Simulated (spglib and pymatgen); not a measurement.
**Nd$_{2}$(ReB$_{2}$)$_{3}$ in C2/c**

Space group C2/c (No. 15); a = 6.814 Å, b = 10.648 Å, c = 7.625 Å, α = γ = 90.00°, β = 90.85°

```
atom  site  symmetry       x       y       z
----  ----  --------  ------  ------  ------
Nd      8f         1  0.2671  0.1738  0.3254
Re      4e         2  0.0000  0.4162  0.2500
Re      8f         1  0.3964  0.4073  0.0873
B       8f         1  0.1970  0.0455  0.6318
B       8f         1  0.1274  0.2864  0.0197
B       8f         1  0.3953  0.0456  0.0340
```

How many optical modes are there at Γ, of which symmetry, and which show in IR and Raman spectra?

Point group 2/m, 22 atoms in the primitive cell, 66 modes. Γ = 16Ag + 17Bg + 16Au + 17Bu. Acoustic: Au + 2Bu. IR active: 15Au + 15Bu. Raman active: 16Ag + 17Bg. Silent: none. (Labels as in phonopy's character tables, standard setting.)

Structure: Materials Project mp-1190986, relaxed with DFT. (spglib and pymatgen; tolerance 0.01 Å.)
